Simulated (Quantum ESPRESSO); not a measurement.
## Rb2TlInF6: field gradients at the nuclei

```
CELL_PARAMETERS angstrom
      0.00000     4.76250     4.76250
      4.76250     0.00000     4.76250
      4.76250     4.76250     0.00000
ATOMIC_POSITIONS crystal
  Rb 0.75000 0.75000 0.75000
  Rb 0.25000 0.25000 0.25000
  Tl 0.00000 0.00000 0.00000
  In 0.50000 0.50000 0.50000
  F  0.72159 0.27841 0.27841
  F  0.27841 0.72159 0.72159
  F  0.27841 0.72159 0.27841
  F  0.72159 0.27841 0.72159
  F  0.27841 0.27841 0.72159
  F  0.72159 0.72159 0.27841
```
The cell comes from the Materials Project (a computed structure). It is Rb2TlInF6 in Fm-3m; whether this form has been observed was not checked. Stability against distortions was not tested.

Convention: |Vzz| is the largest principal value, η_Q = (Vxx − Vyy)/Vzz, |C_Q| = |eQVzz/h|. Cores are frozen. Against all-electron runs on small test molecules, this scheme's |Vzz| missed by −6 to +4 % (−29 % in KF) on F.

Quadrupole moments taken as inputs (sizes, barn, from the tables of PySCF and pymatgen): ⁸⁵Rb 0.276, ¹¹⁵In 0.77.

**Question.** What do the calculations give at each independent site (field gradients by a PBE PAW density (pw.x of a modified build of Quantum ESPRESSO, JTH datasets) with the all-electron reconstruction of Petrilli and co-workers, 22.5 Ha, k-mesh 4×4×4 through Γ)?

**Answer.** 
```tsv
site	site symmetry	Vzz (10²¹ V/m²)	η_Q	∣C_Q∣ (MHz)
Rb (atoms 1, 2)	-43m	0	–	0 (⁸⁵Rb)
Tl (atom 3)	m-3m	0	–	–
In (atom 4)	m-3m	0	–	0 (¹¹⁵In)
F (atoms 5, 6, 7, 8, 9, 10)	4mm	8.15	0.00	–
```
